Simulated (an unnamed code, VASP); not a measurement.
# SnSe2 in two plane-wave programs

Wanted: the spread between two codes on one cell, functional and k mesh. The cell is taken from a series of VASP runs on this material, whose earlier steps may have relaxed, scaled or displaced it; both programs get it as it stands.

Calculated with the unnamed code; plane waves, with VASP 6.6.1 beside it; band structure at r2SCAN with rVV10, single point at r2SCAN with rVV10 and band structure at r2SCAN with rVV10, spin-orbit coupling.

### 1. Starting point

Symmetry: P-3m1, No. 164, trigonal system. The conventional cell has a = 3.829 Å, b = 3.829 Å, c = 6.221 Å, α = 90.00°, β = 90.00°, γ = 120.00°. Nearest to Sn lie 6 Se at 2.72 Å. Se has 3 Sn at 2.72 Å nearest. Farther neighbours and most contacts between anions are not listed.

Structure file:

```
Sn Se
1.0
     3.82933    0.00000    0.00000
    -1.91466    3.31630    0.00000
     0.00000    0.00000    6.22129
Sn Se
1 2
Direct
  0.00000 0.00000 0.00000
  0.33333 0.66667 0.25353
  0.66667 0.33333 0.74647
```

### 2. VASP: band structure, r2SCAN with rVV10

Levels along a path test the potential and the projectors away from the mesh points.

Lines of VASP's logs that name or quote its potential files are left out.

Contents of INCAR:

```
SYSTEM = SnSe2
PREC = Accurate
ENCUT = 400
EDIFF = 1E-06
NELM = 100
ISMEAR = 0
SIGMA = 0.05
LREAL = .FALSE.
ALGO = Normal
METAGGA = R2SCAN
LUSE_VDW = .TRUE.
IVDW_NL = 2
BPARAM = 11.95
CPARAM = 0.0093
LASPH = .TRUE.
NBANDS = 26
LORBIT = 11
LWAVE = .FALSE.
LCHARG = .FALSE.
KPAR = 2
```

Contents of POSCAR:

```
SnSe2
1.0
    3.8293282261      0.0000000000      0.0000000000
   -1.9146641130      3.3162955232      0.0000000000
    0.0000000000      0.0000000000      6.2212929374
Sn Se
1 2
Direct
    0.0000000000      0.0000000000      0.0000000000
    0.3333333333      0.6666666667      0.2535250628
    0.6666666667      0.3333333333      0.7464749372
```

Contents of KPOINTS:

```
Automatic mesh
0
Gamma
7 7 4
0 0 0
```

Contents of KPOINTS_OPT:

```
Line mode
16
Line-mode
Reciprocal
  0.00000000   0.00000000   0.00000000 GAMMA
  0.50000000   0.00000000   0.00000000 M

  0.50000000   0.00000000   0.00000000 M
  0.33333333   0.33333333   0.00000000 K

  0.33333333   0.33333333   0.00000000 K
  0.00000000   0.00000000   0.00000000 GAMMA

  0.00000000   0.00000000   0.00000000 GAMMA
  0.00000000   0.00000000   0.50000000 A

  0.00000000   0.00000000   0.50000000 A
  0.50000000   0.00000000   0.50000000 L

  0.50000000   0.00000000   0.50000000 L
  0.33333333   0.33333333   0.50000000 H

  0.33333333   0.33333333   0.50000000 H
  0.00000000   0.00000000   0.50000000 A

  0.50000000   0.00000000   0.50000000 L
  0.50000000   0.00000000   0.00000000 M

  0.33333333   0.33333333   0.00000000 K
  0.33333333   0.33333333   0.50000000 H
```

PAW data sets: Sn_d and Se (PBE family, release 64).

On the command line:

```
$ mpirun -np 2 vasp_std
```

Numbers of over 12 decimals in the logs are rounded to 6 here.

Log:

```text
[banner, memory and clock lines left out]
running    2 mpi-ranks, on    1 nodes
 distrk:  each k-point on    1 cores,    2 groups
 distr:  one band on    1 cores,    1 groups

 POSCAR found type information on POSCAR SnSe
 POSCAR found :  2 types and       3 ions
|                                                                             |
|               ----> ADVICE to this user running VASP <----                  |
|                                                                             |
|     You have switched on vdW-DFT.                                           |
|     This routine was written and supplied by Jiri Klimes. We recommend      |
|     that you carefully read and cite the following publications:            |
|       J. Klimes, D.R. Bowler, A. Michelides                                 |
|          J. Phys.: Cond Matt. 22 022201 (2010)                              |
|       J. Klimes, D.R. Bowler, A. Michelides                                 |
|          Phys. Rev. B. 83, 195131 (2011)                                    |
|     and references therein.                                                 |
|                                                                             |

|                                                                             |
|               ----> ADVICE to this user running VASP <----                  |
|                                                                             |
|     You enforced a specific xc type in the INCAR file but a different       |
|     [... a line on the potential file left out ...]
|     I HOPE YOU KNOW WHAT YOU ARE DOING!                                     |
|                                                                             |

 LDA part: xc-table for (None), standard interpolation
 POSCAR, INCAR and KPOINTS ok, starting setup
 FFT: planning ... GRIDC
 FFT: planning ... GRID_SOFT
 FFT: planning ... GRID
 WAVECAR not read
 entering main loop
       N       E                     dE             d eps       ncg     rms          rms(c)
Total rVV10 correction in eV:      0.6176621    29.3807389
Total rVV10 correction in eV:      0.6176621    29.3807389
DAV:   1     0.144965030134E+03    0.14497E+03   -0.10136E+04  1544   0.963E+02
DAV:   2    -0.349633904348E+02   -0.17993E+03   -0.16811E+03  1546   0.303E+02
DAV:   3    -0.576828271727E+02   -0.22719E+02   -0.22368E+02  1764   0.916E+01
DAV:   4    -0.584065653240E+02   -0.72374E+00   -0.72279E+00  1740   0.175E+01
DAV:   5    -0.584245611607E+02   -0.17996E-01   -0.17994E-01  2052   0.275E+00    0.580E+00
Total rVV10 correction in eV:      0.6278132    29.3807384
Total rVV10 correction in eV:      0.6278132    29.3807384
DAV:   6    -0.539581012512E+02    0.44665E+01   -0.13072E+00  1758   0.133E+01    0.397E+00
Total rVV10 correction in eV:      0.6402317    29.3807384
Total rVV10 correction in eV:      0.6402317    29.3807384
DAV:   7    -0.539649721275E+02   -0.68709E-02   -0.17860E-01  1746   0.191E+00    0.135E+00
Total rVV10 correction in eV:      0.6448190    29.3807384
Total rVV10 correction in eV:      0.6448190    29.3807384
DAV:   8    -0.539704652674E+02   -0.54931E-02   -0.11416E-02  1734   0.821E-01    0.288E-01
Total rVV10 correction in eV:      0.6464118    29.3807384
Total rVV10 correction in eV:      0.6464118    29.3807384
DAV:   9    -0.539712680062E+02   -0.80274E-03   -0.16444E-03  1750   0.238E-01    0.860E-02
Total rVV10 correction in eV:      0.6466981    29.3807384
Total rVV10 correction in eV:      0.6466981    29.3807384
DAV:  10    -0.539713213420E+02   -0.53336E-04   -0.16795E-04  1832   0.105E-01    0.392E-02
Total rVV10 correction in eV:      0.6469063    29.3807384
Total rVV10 correction in eV:      0.6469063    29.3807384
DAV:  11    -0.539713468899E+02   -0.25548E-04   -0.38296E-05  1700   0.369E-02    0.104E-02
Total rVV10 correction in eV:      0.6470358    29.3807384
Total rVV10 correction in eV:      0.6470358    29.3807384
DAV:  12    -0.539713494362E+02   -0.25463E-05   -0.59121E-06  1706   0.144E-02    0.320E-03
Total rVV10 correction in eV:      0.6470585    29.3807384
Total rVV10 correction in eV:      0.6470585    29.3807384
DAV:  13    -0.539713494477E+02   -0.11455E-07   -0.59761E-07   976   0.399E-03
Total rVV10 correction in eV:      0.6470610    29.3807384
Total rVV10 correction in eV:      0.6470610    29.3807384
Total rVV10 correction in eV:      0.6470621    29.3807384
Total rVV10 correction in eV:      0.6470621    29.3807384
   1 F= -.53971349E+02 E0= -.53971349E+02  d E =-.311546E-22
 Start KPOINTS_OPT (optional k-point list driver)
k-point batch [1-28\144]
       N       E                     dE             ncg
DAV:   1     0.761534043800E+02   -0.14610E+05     1570
DAV:   2    -0.511259169974E+04   -0.51887E+04     1564
DAV:   3    -0.577809197034E+04   -0.66550E+03     1736
DAV:   4    -0.579976131032E+04   -0.21669E+02     1802
DAV:   5    -0.580029906772E+04   -0.53776E+00     1970
DAV:   6    -0.580031780758E+04   -0.18740E-01     1880
DAV:   7    -0.580031856211E+04   -0.75453E-03     2206
DAV:   8    -0.580031856719E+04   -0.50757E-05     1514
DAV:   9    -0.580031856739E+04   -0.20396E-06     1332
[...]
k-point batch [141-144\144]
       N       E                     dE             ncg
DAV:   1     0.183100951539E+05   -0.31918E+04      218
DAV:   2     0.175773324810E+05   -0.73276E+03      240
DAV:   3     0.174867947382E+05   -0.90538E+02      242
DAV:   4     0.174840843932E+05   -0.27103E+01      256
DAV:   5     0.174840128087E+05   -0.71585E-01      302
DAV:   6     0.174840120794E+05   -0.72928E-03      280
DAV:   7     0.174840120514E+05   -0.28059E-04      304
DAV:   8     0.174840120513E+05   -0.11435E-06      224
```

Hardware: 2 MPI ranks of Intel Xeon 6975P-C (Granite Rapids), shared host.

From OUTCAR (step 2):

```text
ion  position               nearest neighbor table
   1  0.000  0.000  0.000-   2 2.72   3 2.72   2 2.72   3 2.72   3 2.72   2 2.72
   2  0.333  0.667  0.254-   1 2.72   1 2.72   1 2.72
   3  0.667  0.333  0.746-   1 2.72   1 2.72   1 2.72

  LATTYP: Found a hexagonal cell.
 ALAT       =     3.8293282261
 C/A-ratio  =     1.6246434283

 Subroutine GETGRP returns: Found 12 space group operations
 (whereof 12 operations were pure point group operations)

The static configuration has the point symmetry D_3d.

 Found     28 irreducible k-points:

   k-points           NKPTS =     28   k-points in BZ     NKDIM =     28   number of bands    NBANDS=     26

   dimension x,y,z NGX =    28 NGY =   28 NGZ =   42
   dimension x,y,z NGXF=    56 NGYF=   56 NGZF=   84

   ENCUT  =  400.0 eV  29.40 Ry    5.42 a.u.   6.24  6.24 10.15*2*pi/ulx,y,z

   NELECT =      26.0000    total number of electrons

 k-points in reciprocal lattice and weights: Automatic mesh
   0.00000000  0.00000000  0.00000000       0.005
   0.14285714 -0.00000000  0.00000000       0.031
   0.28571429  0.00000000  0.00000000       0.031
   0.42857143 -0.00000000  0.00000000       0.031
   0.14285714  0.14285714  0.00000000       0.031
   0.28571429  0.14285714  0.00000000       0.061
   0.42857143  0.14285714  0.00000000       0.031
   0.28571429  0.28571429  0.00000000       0.031
   0.00000000  0.00000000  0.25000000       0.010
[...]
0.42857143  0.14285714  0.50000000       0.031
   0.28571429  0.28571429  0.50000000       0.031

 average (electrostatic) potential at core
       1-108.6134       2 -58.0568       3 -58.0568

 E-fermi :   3.9135

 k-point     1 :       0.0000    0.0000    0.0000
  band No.  band energies     occupation
    ...
      9       3.0337      2.00000
     10       3.0337      2.00000
     11       3.3100      2.00000
     12       3.3100      2.00000
     13       3.5272      2.00000
     14       5.0070      0.00000
     15       7.1573      0.00000
     16       8.6634      0.00000
     17       8.6635      0.00000
     18      12.2800      0.00000
    ...

 k-point     2 :       0.1429   -0.0000    0.0000
  band No.  band energies     occupation
    ...
      9       1.3742      2.00000
     10       2.3688      2.00000
     11       2.3832      2.00000
     12       3.5551      2.00000
     13       3.5643      2.00000
     14       6.0710      0.00000
     15       7.7920      0.00000
     16       8.6331      0.00000
     17       9.0148      0.00000
     18      11.6361      0.00000
    ...

 k-point     3 :       0.2857    0.0000    0.0000
  band No.  band energies     occupation
    ...
      9      -0.1561      2.00000
     10       1.0404      2.00000
     11       1.5921      2.00000
     12       3.2497      2.00000
     13       3.4967      2.00000
     14       5.6379      0.00000
     15       8.0528      0.00000
     16       9.3999      0.00000
     17       9.8505      0.00000
     18      10.5000      0.00000
    ...

  Total        0.0140201      0.0140201      0.0046582      0.0000000      0.0000000     -0.0000000
  in kB        0.2843179      0.2843179      0.0944661      0.0000000      0.0000000     -0.0000000
  external PRESSURE =       0.2210339 kB  Pullay stress =       0.0000000 kB

  energy-cutoff  :      400.00
  volume of cell :       79.01
      direct lattice vectors                 reciprocal lattice vectors
     3.829328226  0.000000000  0.000000000     0.261142410  0.150770640  0.000000000
    -1.914664113  3.316295523  0.000000000     0.000000000  0.301541281  0.000000000
     0.000000000  0.000000000  6.221292937     0.000000000  0.000000000  0.160738292

 POSITION                                       TOTAL-FORCE (eV/Angst)
 -----------------------------------------------------------------------------------
      0.00000      0.00000      0.00000         0.000000      0.000000      0.000000
     -0.00000      2.21086      1.57725        -0.000000      0.000000     -0.002291
      1.91466      1.10543      4.64404        -0.000000      0.000000      0.002291
 -----------------------------------------------------------------------------------
    total drift:                               -0.000000     -0.000000      0.000000

  FREE ENERGIE OF THE ION-ELECTRON SYSTEM (eV)
  ---------------------------------------------------
  free  energy   TOTEN  =       -53.9713494477 eV

  energy  without entropy=      -53.9713494477  energy(sigma->0) =      -53.97134945

 total charge
# of ion       s       p       d       tot
------------------------------------------
    1        1.019   1.047  10.103  12.168
    2        1.480   2.352   0.028   3.860
    3        1.480   2.352   0.028   3.860
--------------------------------------------------
tot          3.979   5.751  10.158  19.889

[... 3 further parts left out ...]
```

The run ends at a pressure of 0.02 GPa, with forces up to 0.0023 eV/Å.

### 3. The unnamed code: band structure, r2SCAN with rVV10

The unnamed code runs on its default PAW (the set named soft_2) files.

The same cell, functional, mesh and smearing now go to the unnamed code, which takes its cutoff from its data sets.

Contents of input.yaml:

```yaml
crystal:
  lattice:
    - [3.8293282261, 0.0, 0.0]
    - [-1.914664113, 3.3162955232, 0.0]
    - [0.0, 0.0, 6.2212929374]
  atoms:
    - { symbol: Sn, position: [0.0, 0.0, 0.0] }
    - { symbol: Se, position: [0.3333333333, 0.6666666667, 0.2535250628] }
    - { symbol: Se, position: [0.6666666667, 0.3333333333, 0.7464749372] }
hamiltonian:
  xc: r2scan
  pseudopotentials: { kind: paw }
  dispersion: rvv10
kpoints:
  mp_grid: { grid: [7, 7, 4] }
  band_path:
    path:
      - [0.0, 0.0, 0.0]
      - [0.13333, 0.0, 0.0]
      - [0.3, 0.0, 0.0]
      - [0.46667, 0.0, 0.0]
      - [0.46667, 0.06667, 0.0]
      - [0.41111, 0.17778, 0.0]
      - [0.35556, 0.28889, 0.0]
      - [0.28889, 0.28889, 0.0]
      - [0.17778, 0.17778, 0.0]
      - [0.08889, 0.08889, 0.0]
      - [0.06667, 0.06667, 0.0]
      - [0.0, 0.0, 0.03333]
      - [0.0, 0.0, 0.2]
      - [0.0, 0.0, 0.36667]
      - [0.0, 0.0, 0.5]
      - [0.16667, 0.0, 0.5]
      - [0.3, 0.0, 0.5]
      - [0.46667, 0.0, 0.5]
      - [0.46667, 0.06667, 0.5]
      - [0.41111, 0.17778, 0.5]
      - [0.35556, 0.28889, 0.5]
      - [0.28889, 0.28889, 0.5]
      - [0.17778, 0.17778, 0.5]
      - [0.06667, 0.06667, 0.5]
      - [0.5, 0.0, 0.46667]
      - [0.5, 0.0, 0.33333]
      - [0.5, 0.0, 0.3]
      - [0.5, 0.0, 0.13333]
      - [0.33333, 0.33333, 0.0]
      - [0.33333, 0.33333, 0.16667]
      - [0.33333, 0.33333, 0.33333]
      - [0.33333, 0.33333, 0.5]
    npoints: 1
scf:
  occupations: { method: gaussian, width: 0.05 }
  n_extra_bands: 7
output:
  forces: true
  stress: true
  eigenvalues: true
```

On the command line:

```
$ dft run input.yaml --threads 2 --pin off --max-ram 4608MiB --backend cpu --events-out ev --progress --plain --runs-dir out
```

Log:

```text
scf.n_extra_bands = 7 over 23 filled bands (N_el = 46.0): the run solves 30 bands
Engine: dft, aarch64-unknown-linux-gnu
Pseudopotentials: kind: paw
Pseudopotential: Sn, paw, valence charge 14, recommended cutoff 500 eV (meta_gga), Sn.paw
Pseudopotential: Se, paw, valence charge 16, recommended cutoff 500 eV (meta_gga), Se.paw
Functional definition: r2SCAN+rVV10
  parameter k0 = 0.174
  parameter k1 = 0.065
  parameter a1 = 4.9479
  exchange = r2scan_x(k0 = k0, k1 = k1, a1 = a1)
  correlation = r2scan_c + rvv10(11.95, 0.0093)
Crystal: 3 atoms, lattice volume = 79.005 Å³
Basis set: ecut = 500 eV, 1985 PW (Γ), exchange–correlation on 128×128×216 points (64 copies of the dense FFT grid, shifted against one another)
Bands: 30, of which v1, the nominal top of the filled ones, is band 23 counted from 1 (22 counted from 0)
Symmetry: 12 space group operations
Space group: P-3m1 (ITA 164), of the structure as read, at distance tolerance 4.3e-5 Å
k-points: 28 of 196
Non-local potential: Sn, projectors of the file, l = 0: 2, l = 1: 2, l = 2: 2, l = 3: 2
Non-local potential: Se, projectors of the file, l = 0: 2, l = 1: 2, l = 2: 3, l = 3: 1
PAW form: soft (Blöchl's): semilocal exchange-correlation on the pseudo side does not see the compensation charge
rVV10 density: all electrons in the spheres
PAW frozen core: Sn, regenerated for the run's functional (the file was generated under x = pbe(κ = 0.804, μ = 0.219515), c = pbe(β = 0.066725))
PAW frozen core: Se, regenerated for the run's functional (the file was generated under x = pbe(κ = 0.804, μ = 0.219515), c = pbe(β = 0.066725))
PAW one-centre angular grid: Sn, 590 points (default); XC on 249 of its mesh's 2787 points in the sphere
PAW one-centre angular grid: Se, 590 points (default); XC on 160 Gauss nodes
Initial density: superposition of atomic densities (neutral atoms: chi_scale 0, normalization atom), corrected by the library's trained network
Initial wavefunctions: pseudopotential atomic-orbital guess
Functional: x = r2scan, c = r2scan + rvv10(b = 11.95, C = 0.0093); τ floored in thin density (d = 2e-4 eV/Å³)
SCF iter   1: F=—  HF=-16991.627078 eV  |F-HF|=—  |Δ(HF+E_count)|=         —  Δρ=6.19e-3  dr2=5.35e-2  dr2_τ=6.37e-3  ethr=1.77e-3  ⟨swp⟩=6.2  Hψ=3738  notcnv=0  defer=4
preconditioner: auto → Resta (q_TF=auto, 2.493 Å⁻¹)  ε∞=2.4  [insulator: Δε(μ)=1.068 eV  Ē_g=18.087 eV  σ=0.050 eV  W_gap=1.00  n_scr=22 (ndim 8)  ℏωp=21.3 eV  f_vac=0.078  D(μ)=0.00/eV (n_scr^D=0)  ε∞_Penn≈2.4]
SCF iter   2: F=—  HF=-16991.643284 eV  |F-HF|=—  |Δ(HF+E_count)|=   1.62e-2  Δρ=2.87e-3  dr2=4.15e-3  dr2_τ=2.42e-4  ethr=1.16e-4  ⟨swp⟩=2.9  Hψ=1798  notcnv=0  defer=58
SCF iter   3: F=—  HF=-16991.644203 eV  |F-HF|=—  |Δ(HF+E_count)|=   9.19e-4  Δρ=1.19e-3  dr2=7.15e-4  dr2_τ=1.69e-5  ethr=9.03e-6  ⟨swp⟩=2.1  Hψ=1422  notcnv=0  defer=58
SCF iter   4: F=—  HF=-16991.644322 eV  |F-HF|=—  |Δ(HF+E_count)|=   1.19e-4  Δρ=1.82e-4  dr2=1.70e-5  dr2_τ=8.06e-7  ethr=1.55e-6  ⟨swp⟩=2.0  Hψ=993  notcnv=0  defer=58
SCF iter   5: F=—  HF=-16991.644325 eV  |F-HF|=—  |Δ(HF+E_count)|=   2.79e-6  Δρ=6.15e-5  dr2=1.82e-6  dr2_τ=4.10e-8  ethr=3.68e-8  ⟨swp⟩=2.0  Hψ=1426  notcnv=0  defer=58
SCF iter   6: F=-16991.644326 eV  HF=-16991.644326 eV  |F-HF|=9.06e-10  |Δ(HF+E_count)|=   1.02e-6  Δρ=6.97e-6  dr2=5.01e-8  dr2_τ=5.12e-10  ethr=2.17e-10  ⟨swp⟩=8.5  Hψ=4508  notcnv=0
SCF 1 converged in 6 iterations: F = -16991.644326 eV  dr2 = 5.01e-8
  greatest PAW one-centre occupation: 1.000 electrons in one spin orbital (limit 2), on the Se atom at site 2 (counted from 0), in its partial waves of l = 2
NSCF: frozen V_eff on 32 k-points
SCF converged after 6 iterations
Free energy (F): -16991.644326 eV
Harris-Foulkes:  -16991.644326 eV  (|F-HF|=9.06e-10)
Internal energy: -16991.644326 eV  (E = F + TS)
E sigma→0 (E₀):  -16991.644326 eV
Fermi energy:    7.947197 eV
--- Per-component energies (eV) ---
  E_band       = -908.913026
  E_kinetic    = 424.173735
  E_local      = -6100.990192  (includes V_loc(G=0)·N_el)
  E_nonlocal   = -1221.897910
  E_hartree    = 3122.267157
  E_xc         = -564.930334
  E_vxc        = -312.454943  (∫ρ·V_xc dr)
  E_paw        = -8014.999905  (= ΣΔE_a)
  E_vpaw       = 41.051571  (= ΣTr[D̂ρ^β])
  E_aug_tail   = -0.000419  (compensation charges beyond the density's cutoff)
  E_vtau       = 16.673575  (kinetic-family band-sum trace: ∫τ·v_τ [+ j·A + Jᵃ·Aᵃ] dr)
  E_ewald      = -4632.472236
  E_core_change = -2.794221  (= ΣΔE_core)
  E_smearing   = -0.000000  (= −TS)
  E_closure    = -0.000000  (closes the sum)
  Σ components = -16991.644326   (vs F -16991.644326, Δ=0.00e0)
--- Forces (eV/Å), atoms counted from 1 ---
  atom   1  Sn     0.00000000    -0.00000000     0.00000000
  atom   2  Se     0.00000000     0.00000000    -0.02903285
  atom   3  Se    -0.00000000    -0.00000000     0.02903285
  max |Σ_I F_I| component: 9.25e-18 eV/Å
--- Stress (GPa, compression-positive) ---
       -0.148119       0.000000       0.000000
        0.000000      -0.148119      -0.000000
       -0.000000      -0.000000      -0.141990
  P = ⅓ Tr σ = -0.1461 GPa (-1.461 kbar)
--- Band table (eV; the first three rows and the last of 28) ---
  k-point 0: bands = [... 19 lower, 6.8885, 7.1624, 7.1624, 7.3752, 8.8625, 11.0106, 12.5146, 12.5146, ... 3 higher]
  k-point 1: bands = [... 19 lower, 6.8266, 6.8266, 7.2537, 7.2537, 9.7144, 11.0000, 12.3752, 12.3752, ... 3 higher]
  k-point 2: bands = [... 19 lower, 6.7842, 6.7842, 7.3263, 7.3263, 10.2733, 10.9434, 12.2435, 12.2435, ... 3 higher]
  k-point 27: bands = [... 19 lower, 3.5112, 4.1662, 6.9229, 7.0864, 9.9901, 12.3283, 12.7998, 13.9808, ... 3 higher]
```

The job ended after 16 s (2 threads of Arm Neoverse N1, shared host; peak memory 0.63 GiB; 30 s of CPU time).

[end of part 1 of 3]

[Lines on the potential files, build, host, timing and source positions are cut from VASP's logs without a mark.]

[Logs are printed without paths, hosts, clocks, repeated set-up lines and the standing remarks that a program may print on its own settings, such as how far it seeks lower states.]

[Hosts, paths, dates, database ids (printed as entryN), source tags and the programs' standing remarks are cut or masked in the printed files.]
